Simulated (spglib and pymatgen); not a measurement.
```cif
data_In2Ti6
_chemical_formula_sum 'Ti6 In2'
_space_group_name_H-M_alt 'I4/mmm'
_space_group_IT_number 139
_space_group_name_Hall '-I 4 2'
_cell_length_a 4.08854
_cell_length_b 4.08854
_cell_length_c 8.73474
_cell_angle_alpha 90.000
_cell_angle_beta 90.000
_cell_angle_gamma 90.000
loop_
_atom_site_label
_atom_site_type_symbol
_atom_site_symmetry_multiplicity
_atom_site_Wyckoff_symbol
_atom_site_fract_x
_atom_site_fract_y
_atom_site_fract_z
_atom_site_occupancy
Ti1 Ti 4 d 0.00000 0.50000 0.25000 1
Ti2 Ti 2 b 0.00000 0.00000 0.50000 1
In1 In 2 a 0.00000 0.00000 0.00000 1
```

**Question.** Describe the stacking of atomic layers parallel to (100) and the surface mesh of an ideal cut.

**Answer.** Surface mesh 4.089 Å × 8.735 Å, angle 90.0°, area 35.71 Å². The stacking repeats (up to a lateral shift) every 2.044 Å. Layers (atoms within 0.1 Å grouped), per mesh:

```json
[
 {"layer": "1", "height (Å)": "0.00", "atoms": "In Ti3", "gap to next (Å)": "2.04"}
]
```

Structure: Materials Project mp-1187541, relaxed with DFT. Analysis: spglib and pymatgen, 0.01 Å.
